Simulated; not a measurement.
# A low-energy model for ZrBr2 (1T sheet): bands, U and J

Wanted: the parameters of a Hubbard-Kanamori model for ZrBr2 (1T sheet).

Main program and level: unnamed code; non-magnetic PBE, then constrained RPA, plane waves, PAW.

**1. The structure**

The cell holds 3 atoms: 1 Zr and 2 Br. Cell: a = 3.496 Å, b = 3.496 Å, c = 30.253 Å, α = 90.0°, β = 90.0°, γ = 120.0°. Vacuum lies along c.

The structure was relaxed with PBE. The structure was generated from a model, not taken from a measurement. The runs that relaxed it are not among those shown. The program's search for lower electronic states was switched off, so nothing shows that the state found is the lowest. The default PAW set here is soft_2. Its files were made with PBE. The Coulomb interaction is cut off across the vacuum.

**2. PBE bands and orbital weights**

This step: DFT, PBE, plane waves, PAW.

The input, input.yaml:

```yaml
crystal:
  lattice:
    - [0.0, 2.47209695, 2.47209695]
    - [2.47209695, -2.47209695, 0.0]
    - [17.46662, 17.46662, -17.46662]
  atoms:
    - { symbol: Zr, position: [0.0, 0.0, 0.3177617107] }
    - { symbol: Br, position: [0.3333333333, 0.6666666667, 0.3809344442] }
    - { symbol: Br, position: [0.6666666667, 0.3333333333, 0.2545889772] }
  periodic: [true, true, false]
kpoints:
  mp_grid: { grid: [12, 12, 1] }
  band_path:
    path:
      - [0.0, 0.0, 0.0]
      - [0.5, 0.0, 0.0]
      - [0.33333333, 0.33333333, 0.0]
      - [0.0, 0.0, 0.0]
    npoints: 10
hamiltonian:
  xc: pbe
scf:
  occupations: { method: gaussian, width: 0.08 }
  n_extra_bands: 19
  max_iter: 150
  lower_state_search: "off"
output:
  eigenvalues: true
  forces: true
  stress: true
  fatbands: true
  write_density: true
  write_potential: true
  elf: true
  volumetric_format: npy
```

The run is started by

```console
$ dft run input.yaml --threads 4 --pin off --max-ram 14745MiB --backend cpu --events-out ev --progress --plain --runs-dir out
```

Numbers of over 12 decimals in the logs are rounded to 6 here.

Log:

```text
Warning: crystal.periodic: the lattice vector that does not repeat stood 0.000° off the slab's normal, 30.253 Å along it as the deck builds it. The run solves the slab on a vector along the normal, 31.445 Å long, with every atom where it was (on the deck's vector they left 26.43 Å outside them, and the widest stretch free of ions among them is 1.91 Å). A fractional position that the run reports is one of the run's ce [...]
crystal.periodic: the lattice vector that does not repeat stood 0.000° off the slab's normal, 30.253 Å along it as the deck builds it. The run solves the slab on a vector along the normal, 31.445 Å long, with every atom where it was (on the deck's vector they left 26.43 Å outside them, and the widest stretch free of ions among them is 1.91 Å). A fractional position that the run reports is one of the run's cell, which [...]
scf.n_extra_bands = 19 over 13 filled bands (N_el = 26.0): the run solves 32 bands
Engine: dft, aarch64-unknown-linux-gnu
Pseudopotentials: kind: paw
Pseudopotential: Zr, paw, valence charge 12, recommended cutoff 420 eV (normal), Zr.paw
Pseudopotential: Br, paw, valence charge 7, recommended cutoff 420 eV (normal), Br.paw
Functional definition: PBE
  parameter kappa = 0.804
  parameter beta = 0.066725
  exchange = pbe_x(kappa = kappa, mu = beta*pi^2/3)
  correlation = pbe_c(beta = beta)
Crystal: 3 atoms, lattice volume = 332.842 Å³
Basis set: ecut = 420 eV, 6483 PW (Γ), exchange–correlation on 48×48×432 points (8 copies of the dense FFT grid, shifted against one another)
Bands: 32, of which v1, the nominal top of the filled ones, is band 13 counted from 1 (12 counted from 0)
Symmetry: 12 space group operations
Space group: P-3m1 (ITA 164), of the structure as read, at distance tolerance 6.9e-5 Å
k-points: 19 of 144
Non-local potential: Zr, projectors of the file, l = 0: 3, l = 1: 2, l = 2: 2, l = 3: 2
Non-local potential: Br, projectors of the file, l = 0: 2, l = 1: 2, l = 2: 2
PAW form: soft (Blöchl's): semilocal exchange-correlation on the pseudo side does not see the compensation charge
PAW one-centre angular grid: Zr, 590 points (default); XC on 64 Gauss nodes
PAW one-centre angular grid: Br, 110 points (default); XC on 64 Gauss nodes
Initial density: superposition of atomic densities (neutral atoms: chi_scale 0, normalization atom), corrected by the library's trained network
Initial wavefunctions: pseudopotential atomic-orbital guess
Functional: x = pbe(κ = 0.804, μ = 0.219515), c = pbe(β = 0.066725)
SCF iter   1: F=—  HF=-9753.832339 eV  |F-HF|=—  |Δ(HF+E_count)|=         —  Δρ=1.72e-3  dr2=6.46e-2  ethr=1.77e-3  ⟨swp⟩=11.1  Hψ=4960  notcnv=0  defer=128
preconditioner: auto → LDOS  [insulator: Δε(μ)=0.163 eV  Ē_g=13.216 eV  σ=0.080 eV  W_gap=0.73  n_scr=16 (ndim 8)  ℏωp=8.6 eV  f_vac=0.753  D(μ)=1.44/eV (n_scr^D=8)  ε∞_Penn≈1.4  β→1.0]
SCF iter   2: F=—  HF=-9753.830485 eV  |F-HF|=—  |Δ(HF+E_count)|=   1.85e-3  Δρ=1.33e-3  dr2=1.97e-2  ethr=2.48e-4  ⟨swp⟩=2.6  Hψ=1019  notcnv=0  defer=261
SCF iter   3: F=—  HF=-9753.825850 eV  |F-HF|=—  |Δ(HF+E_count)|=   4.63e-3  Δρ=3.30e-4  dr2=7.86e-4  ethr=7.57e-5  ⟨swp⟩=2.7  Hψ=593  notcnv=0  defer=261
SCF iter   4: F=—  HF=-9753.825994 eV  |F-HF|=—  |Δ(HF+E_count)|=   1.44e-4  Δρ=8.44e-5  dr2=2.37e-5  ethr=3.02e-6  ⟨swp⟩=2.9  Hψ=698  notcnv=0  defer=261
SCF iter   5: F=—  HF=-9753.826114 eV  |F-HF|=—  |Δ(HF+E_count)|=   1.20e-4  Δρ=2.66e-5  dr2=3.34e-6  ethr=9.10e-8  ⟨swp⟩=3.4  Hψ=895  notcnv=0  defer=261
SCF iter   6: F=—  HF=-9753.826114 eV  |F-HF|=—  |Δ(HF+E_count)|=   3.41e-7  Δρ=6.24e-6  dr2=1.50e-7  ethr=1.28e-8  ⟨swp⟩=3.1  Hψ=687  notcnv=0  defer=261
SCF iter   7: F=-9753.826114 eV  HF=-9753.826114 eV  |F-HF|=2.42e-8  |Δ(HF+E_count)|=   2.65e-7  Δρ=1.86e-6  dr2=7.42e-9  ethr=3.85e-10  ⟨swp⟩=34.3  Hψ=8422  notcnv=0
SCF 1 converged in 7 iterations: F = -9753.826114 eV  dr2 = 7.42e-9
  greatest PAW one-centre occupation: 0.996 electrons in one spin orbital (limit 2), on the Zr atom at site 0 (counted from 0), in its partial waves of l = 0
NSCF: frozen V_eff on 31 k-points
WARN: The input density's exchange-correlation potential varies sharply where the density is thin. Do not read a vacuum level from v_tot or v_xc, or from such a field of the output density. On a cell that repeats whose density bears no net charge and no dipole along the vacuum's axis use v_es (v_loc + v_h of the components); under efield.dipole_correction with no amplitude use v_es + v_field, which holds any external [...]
SCF converged after 7 iterations
Free energy (F): -9753.826114 eV
Harris-Foulkes:  -9753.826114 eV  (|F-HF|=2.42e-8)
Internal energy: -9753.821459 eV  (E = F + TS)
E sigma→0 (E₀):  -9753.823787 eV
Entropy (-TS):   -0.004655 eV (-1.552 meV/atom)
Fermi energy:    -3.966494 eV
--- Per-component energies (eV) ---
  E_band       = -495.943572
  E_kinetic    = 600.627910
  E_local      = -36516.209837  (includes V_loc(G=0)·N_el)
  E_nonlocal   = 220.939990
  E_hartree    = 17850.436250
  E_xc         = -690.823928
  E_vxc        = -398.504655  (∫ρ·V_xc dr)
  E_paw        = -7447.550934  (= ΣΔE_a)
  E_vpaw       = -103.665620  (= ΣTr[D̂ρ^β])
  E_aug_tail   = 0.000023  (compensation charges beyond the density's cutoff)
  E_ewald      = 16228.759066
  E_smearing   = -0.004655  (= −TS)
  E_closure    = 0.000000  (closes the sum)
  Σ components = -9753.826114   (vs F -9753.826114, Δ=0.00e0)
--- Forces (eV/Å), atoms counted from 1 ---
  atom   1  Zr     0.00000000     0.00000000     0.00000000
  atom   2  Br    -0.00093587    -0.00093587     0.00093587
  atom   3  Br     0.00093587     0.00093587    -0.00093587
  max |Σ_I F_I| component: 0.00e0 eV/Å
--- 2D stress c σ (N/m, compression-positive) ---
       -0.037824       0.018912      -0.018912
        0.018912      -0.037824      -0.018912
       -0.018912      -0.018912      -0.037824
  P = ½ c Tr σ = -0.0567 N/m
--- Band table (eV; the first three rows and the last of 19) ---
  k-point 0: bands = [... 9 lower, -7.5377, -6.6296, -6.6296, -4.8978, -3.4031, -3.4031, -1.8120 (-1.8120°), -1.8120 (-1.8120°), ... 15 higher]
  k-point 1: bands = [... 9 lower, -7.5579, -7.0714, -6.7359, -4.8068, -3.5196, -3.2832, -1.9592, -1.7636 (-1.7636°), ... 15 higher]
  k-point 2: bands = [... 9 lower, -7.9781, -7.6354, -6.9741, -4.6708, -3.7102, -2.9579, -2.0477, -1.6361, ... 15 higher]
  k-point 18: bands = [... 9 lower, -9.0751, -8.8808, -8.8808, -3.3969, -3.3969, -1.9188, -1.0909, -1.0909, ... 15 higher]
  ° read free of the cell's end (the report's vacuum.weakly_bound_levels)
```

Elapsed: 9.2 s, on 4 threads of Arm Neoverse V1, shared host; peak memory 0.71 GiB; 35 s of CPU time.

Reading the cycles: dr2 is the Hartree energy of the density residual (eV), the measure of convergence; HF is the Harris–Foulkes estimate of the energy, which meets the free energy F at convergence.

The electronic bands at the labelled points (eV, zero at the Fermi level):

```
  point  band 10  band 11  band 12  band 13  band 14  band 15  band 16  band 17
      Γ    -3.57    -2.66    -2.66    -0.93     0.56     0.56     2.15     2.15
halfway    -4.40    -3.83    -3.24    -0.87     0.50     1.50     2.10     2.48
      M    -4.53    -4.23    -3.52    -1.54     2.36     2.63     2.97     3.20
halfway    -4.86    -4.55    -4.46    -0.72     1.65     2.33     2.55     3.26
      K    -5.11    -4.91    -4.91     0.57     0.57     2.05     2.88     2.88
halfway    -4.64    -3.98    -3.75    -0.22    -0.15     1.98     2.25     2.54
      Γ    -3.57    -2.66    -2.66    -0.93     0.56     0.56     2.15     2.15
```

Of the projections kept (Zr 4d, Br 4p), the largest for each band there; the rest of the weight can lie on other orbitals:

```
point     band 10     band 11     band 12     band 13     band 14     band 15     band 16     band 17
    Γ  Br 4p 0.73  Br 4p 0.99  Br 4p 0.99  Zr 4d 0.71  Zr 4d 0.93  Zr 4d 0.93  Zr 4d 0.77  Zr 4d 0.77
    M  Br 4p 0.97  Br 4p 0.78  Br 4p 0.99  Zr 4d 0.88  Zr 4d 0.69  Zr 4d 0.78  Zr 4d 0.97  Zr 4d 0.63
    K  Br 4p 0.98  Br 4p 0.81  Br 4p 0.81  Zr 4d 0.80  Zr 4d 0.80  Zr 4d 0.88  Zr 4d 0.67  Zr 4d 0.67
    Γ  Br 4p 0.73  Br 4p 0.99  Br 4p 0.99  Zr 4d 0.71  Zr 4d 0.93  Zr 4d 0.93  Zr 4d 0.77  Zr 4d 0.77
```

Electrostatic potential energy in the ca plane at fractional y = 0.000, with atoms of Zr within 0.2 Å of it. With pseudopotentials it is smooth inside the atoms' cores, unlike the true potential.

Ten even steps from '0' (-43 eV) to '9' (0 eV), each cell a mean:
```
99999999999999999999985000037999999999999999
99999999999999999999987310268999999999999999
99999999999999999998888766788889999999999999
99999999999999999988888888888888999999999999
99999999999999999987789988998878899999999999
99999999999999999988888877888888999999999999
99999999999999999999987633578999999999999999
99999999999999999999986100047999999999999999
99999999999999999999984000027899999999999999
```
Columns run along c (16.0 Å, from fractional 0.02 to 0.53 of the cell; values clipped at the 3rd and 97th percentile), rows up along a (3.5 Å), edges of the conventional cell, whose origin can differ from the input's. Atoms in or near the plane, at fractional coordinates: Zr at (0.31, 0.00).

ELF in the ca plane at fractional y = 0.000, with atoms of Zr within 0.2 Å of it. It is the smooth field of the valence electrons, not physical close to the nuclei.

Ten even steps from '0' (0.00) to '9' (0.83), each cell a mean:
```
00000000000000000001114975972110000000000000
00000000000000000123421589721343210000000000
00000000000000013578862133214787642000000000
00000000000000125899985222247999863100000000
00000000000000136899986322248999974100000000
00000000000000024789974112126899853100000000
00000000000000001356641267413565421000000000
00000000000000000012213898951221000000000000
00000000000000000000116942882100000000000000
```
Columns run along c (16.0 Å, from fractional 0.02 to 0.53 of the cell), rows up along a (3.5 Å), edges of the conventional cell, whose origin can differ from the input's. Atoms in or near the plane, at fractional coordinates: Zr at (0.31, 0.00).

**3. Constrained RPA: Zr t2g, bands v1 to c2, 6×6×1 mesh, medium accuracy**

Constrained RPA screens the interaction with every transition except those inside the target bands, which a later many-body model would treat itself.

This step: constrained RPA on PBE, plane waves, PAW.

input.yaml, the sections that differ from step 2:

```yaml
kpoints:
  mp_grid: { grid: [12, 12, 1] }
output:
  crpa:
    kmesh: [6, 6, 1]
    target_bands: [v1, c2]
    projections: [{ species: Zr, l: d, shell: 4, orbitals: [dxz, dyz, dxy] }]
  local_orbitals:
    kmesh: [12, 12, 1]
    orbitals: [{ species: Zr, l: d, shell: 4, orbitals: [dxz, dyz, dxy] }]
    window: { bands: [v1, c2] }
    seedname: lo
# crystal, hamiltonian, scf: as in step 2
```

Log:

```text
[...]
Crystal: 3 atoms, lattice volume = 332.842 Å³
Basis set: ecut = 420 eV, 6483 PW (Γ)
Bands: 32, of which v1, the nominal top of the filled ones, is band 13 counted from 1 (12 counted from 0)
Symmetry: 12 space group operations
[...]
k-points: 19 of 144
[...]
SCF iter   1: F=—  HF=-9753.832420 eV  |F-HF|=—  |Δ(HF+E_count)|=         —  Δρ=1.72e-3  dr2=6.46e-2  ethr=1.77e-3  ⟨swp⟩=11.1  Hψ=4958  notcnv=0  defer=128
[...]
SCF iter   7: F=-9753.826125 eV  HF=-9753.826125 eV  |F-HF|=1.32e-8  |Δ(HF+E_count)|=   2.41e-7  Δρ=1.84e-6  dr2=7.14e-9  ethr=3.85e-10  ⟨swp⟩=22.3  Hψ=5938  notcnv=0
SCF 1 converged in 7 iterations: F = -9753.826125 eV  dr2 = 7.14e-9
[...]
NSCF: frozen V_eff on 22 k-points
[...]
cRPA screening: q 1/36
cRPA screening: q 2/36
cRPA screening: q 8/36 (q-point 3)
cRPA screening: q 14/36 (q-point 4)
cRPA screening: q 17/36 (q-point 8)
cRPA screening: q 23/36 (q-point 9)
cRPA screening: q 35/36 (q-point 15)
SCF converged after 7 iterations
Free energy (F): -9753.826125 eV
[...]
Internal energy: -9753.821470 eV  (E = F + TS)
E sigma→0 (E₀):  -9753.823797 eV
Entropy (-TS):   -0.004655 eV (-1.552 meV/atom)
Fermi energy:    -3.966451 eV
[...]
--- Band table (eV; the first three rows and the last of 19) ---
  k-point 0: bands = [... 9 lower, -7.5377, -6.6296, -6.6296, -4.8977, -3.4031, -3.4031, -1.8120, -1.8120, ... 15 higher]
  k-point 1: bands = [... 9 lower, -7.5578, -7.0713, -6.7358, -4.8068, -3.5196, -3.2832, -1.9591, -1.7635, ... 15 higher]
  k-point 2: bands = [... 9 lower, -7.9780, -7.6354, -6.9740, -4.6708, -3.7102, -2.9578, -2.0476, -1.6361, ... 15 higher]
  k-point 18: bands = [... 9 lower, -9.0751, -8.8808, -8.8808, -3.3968, -3.3968, -1.9188, -1.0909, -1.0909, ... 15 higher]
  the weakly bound empty levels are not read free of the cell's end (no_gap_told)
--- cRPA (band scheme, projected local orbitals): target bands 13..15 (1-based), 3 Wannier function(s), 6×6×1 mesh, 30 bands' worth read of 35 solved, ecut_chi 136.0 eV, v(q+G=0) probe_charge, pair densities all_electron ---
  χ-basis size per q: N_G = 1173..1218
  window electrons = 2.0000, filled by tetrahedron_uncorrected; constrained ε̄⁻¹(q = 0, 0) head = 0.701434; min gauge Gram eig = 0.2933
  Kanamori averages over each shell's own Wannier functions (sites counted from 0, functions from 1):
    Site 0, 4D, 3 of 5 d orbitals (Wannier functions 1, 2, 3; wannier90's mr 2, 3, 5):
      screened: U = 3.0721 eV, U' = 2.6478 eV, J = 0.1874 eV
      screened, to within: U = 8.3e-3 eV, U' = 8.3e-3 eV, J = 3.9e-4 eV
      bare: V = 8.0862 eV, V' = 7.4696 eV, J = 0.2701 eV
  Hermiticity witness max|P − P†| over intra, direct and exchange elements: 3.55e-15 eV (screened), 1.03e-17 eV (bare)
  Reality witness max|Im| over intra, direct and exchange elements: 8.29e-17 eV (screened), 3.60e-17 eV (bare)
```

It took 96 s on 4 threads; peak memory 1.8 GiB; 6.1 min of CPU time.

This step gave:

| Item | Value |
| --- | --- |
| U | 3.072 eV |
| U prime (inter-orbital) | 2.648 eV |
| J | 0.1874 eV |
| bare V | 8.086 eV |
| bare J | 0.2701 eV |
| stated bound on U | 0.008267 eV |
| U over bare V | 0.3799 |
| electrons in the window | 2.000 |
| head of the constrained inverse dielectric matrix | 0.7014 |
| least eigenvalue of the projection's overlap | 0.2933 |
| target functions | 3 |
| bands in the sums | 30 |
| r.m.s. miss of the model bands | 0.006766 eV |
| width of the target bands | 4.175 eV |
| weight of the projected orbitals in the window | 0.8119 |

On the Zr t2g shell, screening brings the on-site interaction from 8.1 eV down to U = 3.07 eV.

Kanamori averages over each shell's functions. Crpa shells, by row:

```
site  element  shell  orbitals  U (eV)  U' (eV)  J (eV)  bare V (eV)  bare V' (eV)  bare J (eV)  bound on U (eV)
   1       Zr     4D         3   3.072    2.648  0.1874        8.086          7.47       0.2701         0.008267
```

Density-density elements U_iijj, eV. U matrix, by row:

```
orbital  Zr1 dxz  Zr1 dyz  Zr1 dxy
Zr1 dxz    3.072    2.648    2.648
Zr1 dyz    2.648    3.072    2.648
Zr1 dxy    2.648    2.648    3.072
```

Exchange elements U_ijji, eV. J matrix, by row:

```
orbital  Zr1 dxz  Zr1 dyz  Zr1 dxy
Zr1 dxz        -    0.187    0.187
Zr1 dyz    0.187        -    0.187
Zr1 dxy    0.187    0.187        -
```

Projected local orbitals of the target window. The electronic bands at the labelled points (eV, zero at the Fermi level; # counts the bands kept):

```
  point     #1     #2    #3
      Γ  -0.93   0.56  0.56
halfway  -0.87   0.50  1.50
      M  -1.54   2.36  2.63
halfway  -0.72   1.65  2.33
      K   0.57   0.57  2.05
halfway  -0.22  -0.15  1.98
      Γ  -0.93   0.56  0.56
```

The same for Kohn-Sham, solved directly:

```
point     #1    #2    #3
    Γ  -0.93  0.56  0.56
    M  -1.54  2.36  2.63
    K   0.57  0.57  2.05
    Γ  -0.93  0.56  0.56
```

The first set of electronic bands as a text plot (rows in eV):

```
    2.5 |               *******
    2.4 |                   *********
    2.2 |             **  **    **   ***   *********
    2.0 |                               ***         **
    1.8 |           **  **        *
    1.7 |                          *
    1.5 |         **                                  ***
    1.3 |             **            *
    1.2 |       **                   *
    1.0 |     **                      **                 **
    0.8 |   **      **                  *                  **
    0.6 |***                             ******              ****
    0.5 | ****    **                                         ***
    0.3 |     ****                      *  **  ***         **
    0.1 |                             **     **          **
   -0.1 |                                      **********
   -0.2 |                            *            ****
   -0.4 |                           *                 ***
   -0.6 |                                                **
   -0.8 |   ******                 *                       **
   -0.9 |***      **              *                          ****
   -1.1 |           **          **
   -1.3 |             **       *
   -1.5 |               *******
         Γ                   M           K                      Γ
```

Onsite levels, by row:

```
orbital  level less Fermi level (eV)
Zr1 dxz                       0.7003
Zr1 dyz                       0.7003
Zr1 dxy                       0.7003
```

Largest distinct elements between sites. Hoppings, by row:

```
   from       to     cell  distance (Å)   t (eV)
Zr1 dyz  Zr1 dyz   -1 0 0         3.496  -0.7666
Zr1 dxy  Zr1 dxy    1 0 0         3.496     0.19
Zr1 dxy  Zr1 dyz    1 1 0         3.496   0.1741
Zr1 dxy  Zr1 dyz    0 1 0         3.496   0.0656
Zr1 dxy  Zr1 dxy   0 -2 0         6.992   0.0452
Zr1 dyz  Zr1 dxz  -2 -1 0         6.055   0.0403
Zr1 dxz  Zr1 dxy   1 -1 0         6.055  -0.0285
Zr1 dxy  Zr1 dyz    2 2 0         6.992   0.0278
Zr1 dxz  Zr1 dxz    2 0 0         6.992   0.0181
Zr1 dyz  Zr1 dyz    3 2 0          9.25  -0.0181
Zr1 dyz  Zr1 dyz  -1 -2 0         6.055   0.0157
Zr1 dxy  Zr1 dxz    2 2 0         6.992  -0.0127
```

(Continued in part 2 of 2.)

[Paths, hosts, dates, memory and timing lines, banners, echoed tables and standing remarks are left out of the program output.]

[Logs are printed without paths, hosts, clocks, repeated set-up lines and the standing remarks that a program may print on its own settings, such as how far it seeks lower states.]

[Runs of the session that timed out or met a known fault of the program may be left out.]

[Hosts, paths, dates, database ids (printed as entryN), source tags and the programs' standing remarks are cut or masked in the printed files.]
